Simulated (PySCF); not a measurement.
Gas-phase reaction: S₆ + 6 H₂ ⇌ 6 H₂S

Method: PySCF energies (xtb for GFN2) plus ideal-gas RRHO corrections (1 bar). † marks an energy on the PBE0/def2-TZVP geometry and frequencies; other levels use their own. 6-31G* has spherical d functions here. All species are closed-shell singlets. B3LYP is the form with VWN-RPA correlation.

| level | ΔH°(298 K), kJ |
|---|---|
| B3LYP/6-31G* | -255 |
| GFN2-xTB | ? |
| HF/6-31G* | -464 |
| PBE0/def2-TZVP | ? |
| r2SCAN/def2-TZVP† | -185 |

Question: Fill in the missing entries.

Answer: 
- GFN2-xTB, ΔH°(298 K), kJ: -118
- PBE0/def2-TZVP, ΔH°(298 K), kJ: -234
